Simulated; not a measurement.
Related cells compared by their work function (top / bottom face where they differ).

Cell A: a slab of TiN (rock salt, Fm-3m) cut along (100), 32 atoms, square cell of 6.01 Å (36.1 Å²), symmetry P4/nmm, 6.4 Å thick under 16 Å of vacuum, in-plane vectors held at the crystal's; planes from bottom to top: Ti4N4 × 4; all atoms within 0.5 Å of the crystal's sites, so no reconstruction; partly filled levels (a metallic host or states in the gap) with PBE; spin state with PBE: run without spin, k-point mesh 4×4×1.
```yaml
crystal:
  lattice:
    - [6.00621, 0.00000, 0.00000]
    - [0.00000, 6.00621, 0.00000]
    - [0.00000, 0.00000, 22.37055]
  atoms:
    - { symbol: Ti, position: [0.00000, 0.00000, 0.36377] }
    - { symbol: N, position: [0.25000, 0.25000, 0.35603] }
    - { symbol: N, position: [0.00000, 0.00000, 0.45106] }
    - { symbol: Ti, position: [0.25000, 0.25000, 0.45524] }
    - { symbol: Ti, position: [0.00000, 0.00000, 0.54476] }
    - { symbol: N, position: [0.25000, 0.25000, 0.54894] }
    - { symbol: N, position: [0.00000, 0.00000, 0.64397] }
    - { symbol: Ti, position: [0.25000, 0.25000, 0.63623] }
    - { symbol: Ti, position: [0.00000, 0.50000, 0.36377] }
    - { symbol: N, position: [0.25000, 0.75000, 0.35603] }
    - { symbol: N, position: [0.00000, 0.50000, 0.45106] }
    - { symbol: Ti, position: [0.25000, 0.75000, 0.45524] }
    - { symbol: Ti, position: [0.00000, 0.50000, 0.54476] }
    - { symbol: N, position: [0.25000, 0.75000, 0.54894] }
    - { symbol: N, position: [0.00000, 0.50000, 0.64397] }
    - { symbol: Ti, position: [0.25000, 0.75000, 0.63623] }
    - { symbol: Ti, position: [0.50000, 0.00000, 0.36377] }
    - { symbol: N, position: [0.75000, 0.25000, 0.35603] }
    - { symbol: N, position: [0.50000, 0.00000, 0.45106] }
    - { symbol: Ti, position: [0.75000, 0.25000, 0.45524] }
    - { symbol: Ti, position: [0.50000, 0.00000, 0.54476] }
    - { symbol: N, position: [0.75000, 0.25000, 0.54894] }
    - { symbol: N, position: [0.50000, 0.00000, 0.64397] }
    - { symbol: Ti, position: [0.75000, 0.25000, 0.63623] }
    - { symbol: Ti, position: [0.50000, 0.50000, 0.36377] }
    - { symbol: N, position: [0.75000, 0.75000, 0.35603] }
    - { symbol: N, position: [0.50000, 0.50000, 0.45106] }
    - { symbol: Ti, position: [0.75000, 0.75000, 0.45524] }
    - { symbol: Ti, position: [0.50000, 0.50000, 0.54476] }
    - { symbol: N, position: [0.75000, 0.75000, 0.54894] }
    - { symbol: N, position: [0.50000, 0.50000, 0.64397] }
    - { symbol: Ti, position: [0.75000, 0.75000, 0.63623] }
```

Cell B: a slab of TiN (rock salt, Fm-3m) cut along (100), 33 atoms, square cell of 6.01 Å (36.1 Å²), symmetry P4mm, 7.5 Å thick under 16 Å of vacuum, in-plane vectors held at the crystal's; planes from bottom to top: Ti4N4 × 4 | N; added, foreign or displaced atoms, above the top plane: N bound to 1 N at 1.35 Å; partly filled levels (a metallic host or states in the gap) with PBE; spin state with PBE: no moments, k-point mesh 4×4×1.
```
CELL_PARAMETERS angstrom
      6.00621     0.00000     0.00000
      0.00000     6.00621     0.00000
      0.00000     0.00000    23.47237
ATOMIC_POSITIONS crystal
  Ti 0.99999 0.00000 0.34679
  N  0.24956 0.24957 0.33880
  N  0.99999 0.00000 0.43047
  Ti 0.25149 0.25150 0.43241
  Ti 0.00000 0.00000 0.51773
  N  0.24816 0.24815 0.52362
  N  0.00001 0.00000 0.61446
  Ti 0.24700 0.24699 0.60992
  Ti 0.99999 0.50000 0.34636
  N  0.24956 0.75043 0.33880
  N  0.99999 0.50000 0.42994
  Ti 0.25149 0.74850 0.43241
  Ti 0.00000 0.50000 0.52068
  N  0.24816 0.75185 0.52362
  N  0.00001 0.50000 0.61405
  Ti 0.24700 0.75301 0.60992
  Ti 0.49999 0.00000 0.34636
  N  0.75042 0.24957 0.33880
  N  0.49999 0.00000 0.42994
  Ti 0.74849 0.25150 0.43241
  Ti 0.50000 0.00000 0.52068
  N  0.75184 0.24816 0.52362
  N  0.50001 0.00000 0.61405
  Ti 0.75302 0.24699 0.60992
  Ti 0.49999 0.50000 0.34653
  N  0.75042 0.75043 0.33880
  N  0.49999 0.50000 0.43148
  Ti 0.74849 0.74850 0.43241
  Ti 0.50000 0.50000 0.51858
  N  0.75184 0.75184 0.52362
  N  0.50001 0.50000 0.60181
  Ti 0.75302 0.75301 0.60992
  N  0.50001 0.50000 0.65921
```

All numbers come from an electronic-structure code, plane waves with PAW, the program's default PAW set, cutoff 420 eV, 500 eV for r2SCAN. The structures are at rest with PBE, within the held lattices; other levels are single points on them. Neutral cells; Fermi-Dirac smearing of at most 0.05 eV in the solids, energies taken to zero width. The lattices are those relaxed with PBE, so at other levels the solids can be strained, which adds to the spread. Larger cells are relaxed from a start prepared with the learned potential CHGNet, on a coarser mesh till forces fall under 0.03 eV/Å, which some starts already meet. No structure search was made; lower ones may exist. Values are for these cell sizes. A dispersion term ran beside these levels; it doesn't touch the electrons. Vacuum level less Fermi level; the slabs are metallic.

Question: What does r2SCAN give for the work function (top / bottom face where they differ) of each cell (eV)?

Answer: 
| cell | r2SCAN |
|---|---|
| A | 2.74 |
| B | 3.84 / 2.80 |

With r2SCAN the top face's value of B exceeds that of A by 1.1 eV.

Question: Does the picture change with the functional?

Answer: 
```tsv
cell	PBE
A	2.83
B	3.87 / 2.89
```

With PBE the top face's value of B exceeds that of A by 1.04 eV.
